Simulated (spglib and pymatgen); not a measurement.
## Ba(LuSe₂)₂ structure problem

The cell below is in an arbitrary setting: basis, origin, orientation and order of atoms are not standard.

```
CELL_PARAMETERS angstrom
     12.69642     0.00000    14.91618
      0.00000     4.11625   -14.91618
      0.00000     4.11625     0.00000
ATOMIC_POSITIONS crystal
  Ba 0.49699 0.36708 0.43238
  Ba 0.97629 0.17792 0.12154
  Ba 0.47629 0.84638 0.45308
  Ba 0.99699 0.69862 0.10084
  Lu 0.29781 0.44275 0.85671
  Lu 0.65677 0.79179 0.00767
  Lu 0.15677 0.59347 0.20599
  Lu 0.79781 0.22459 0.07487
  Lu 0.67547 0.32041 0.47905
  Lu 0.17547 0.10225 0.69721
  Lu 0.31651 0.95153 0.34793
  Lu 0.81651 0.75321 0.54625
  Se 0.65212 0.11296 0.68650
  Se 0.11433 0.67495 0.62451
  Se 0.82116 0.43204 0.86742
  Se 0.35895 0.87005 0.92941
  Se 0.26271 0.01497 0.78449
  Se 0.85895 0.91957 0.87989
  Se 0.44168 0.63374 0.16572
  Se 0.53160 0.22366 0.07580
  Se 0.21057 0.53003 0.76943
  Se 0.76271 0.58217 0.21729
  Se 0.03160 0.91126 0.38820
  Se 0.94168 0.32134 0.47812
  Se 0.32116 0.28200 0.01746
  Se 0.15212 0.26300 0.53646
  Se 0.71057 0.96283 0.33663
  Se 0.61433 0.62543 0.67403
```

Problem. Reduce this cell to its standard setting and name the space group.

Solution. Orthorhombic, point group mmm, Pearson symbol oP28; the primitive cell holds 28 atoms. Sites, in one of the equivalent choices of origin:

Space group Pnma (No. 62); a = 12.696 Å, b = 4.116 Å, c = 14.916 Å, α = 90.00°, β = 90.00°, γ = 90.00°

| atom | site | symmetry | x | y | z |
|---|---|---|---|---|---|
| Ba | 4c | .m. | 0.2397 | 0.7500 | 0.3342 |
| Lu | 4c | .m. | 0.0612 | 0.7500 | 0.1091 |
| Lu | 4c | .m. | 0.4201 | 0.2500 | 0.0992 |
| Se | 4c | .m. | 0.2050 | 0.2500 | 0.1562 |
| Se | 4c | .m. | 0.1223 | 0.2500 | 0.4752 |
| Se | 4c | .m. | 0.0261 | 0.2500 | 0.7164 |
| Se | 4c | .m. | 0.4155 | 0.2500 | 0.4250 |

Coordinates from mp-1192674 of the Materials Project (computed, not measured). By spglib and pymatgen, symprec 0.01 Å.
